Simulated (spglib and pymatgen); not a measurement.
```yaml
crystal:
  lattice:
    - [-4.27642, 4.27642, 7.88582]
    - [4.27642, -4.27642, 7.88582]
    - [4.27642, 4.27642, -7.88582]
  atoms:
    - { symbol: Cs, position: [0.25000, 0.25000, 0.00000] }
    - { symbol: Cs, position: [0.75000, 0.75000, 0.00000] }
    - { symbol: Sn, position: [0.18510, 0.68510, 0.87020] }
    - { symbol: Sn, position: [0.81490, 0.31490, 0.12980] }
    - { symbol: Sn, position: [0.68510, 0.81490, 0.50000] }
    - { symbol: Sn, position: [0.31490, 0.18510, 0.50000] }
    - { symbol: Br, position: [0.46565, 0.96565, 0.17852] }
    - { symbol: Br, position: [0.53435, 0.03435, 0.82148] }
    - { symbol: Br, position: [0.96565, 0.78713, 0.50000] }
    - { symbol: Br, position: [0.03435, 0.21287, 0.50000] }
    - { symbol: Br, position: [0.78713, 0.28713, 0.82148] }
    - { symbol: Br, position: [0.21287, 0.71287, 0.17852] }
    - { symbol: Br, position: [0.28713, 0.46565, 0.50000] }
    - { symbol: Br, position: [0.71287, 0.53435, 0.50000] }
    - { symbol: Br, position: [0.50000, 0.50000, 0.00000] }
    - { symbol: Br, position: [0.00000, 0.00000, 0.00000] }
```

Q: Write the same structure as an XYZ file.

A: 
```xyz
16
Lattice="-4.2764 4.2764 7.8858 4.2764 -4.2764 7.8858 4.2764 4.2764 -7.8858" Properties=species:S:1:pos:R:3 pbc="T T T"
Cs     0.0000     0.0000     3.9429
Cs     0.0000     0.0000    11.8287
Sn     5.8596     1.5831     0.0000
Sn    -1.5831     2.6933     7.8858
Sn     2.6933     1.5831     7.8858
Sn     1.5831     2.6933     0.0000
Br     2.9016    -1.3748     9.8792
Br     1.3748     5.6512    -1.9934
Br     1.3748     2.9016     9.8792
Br     2.9016     1.3748    -1.9934
Br     1.3748     5.6512     1.9934
Br     2.9016    -1.3748     5.8924
Br     2.9016     1.3748     1.9934
Br     1.3748     2.9016     5.8924
Br     0.0000     0.0000     7.8858
Br     0.0000     0.0000     0.0000
```

Structure: Materials Project mp-23467, relaxed with DFT. By spglib and pymatgen, symprec 0.01 Å.
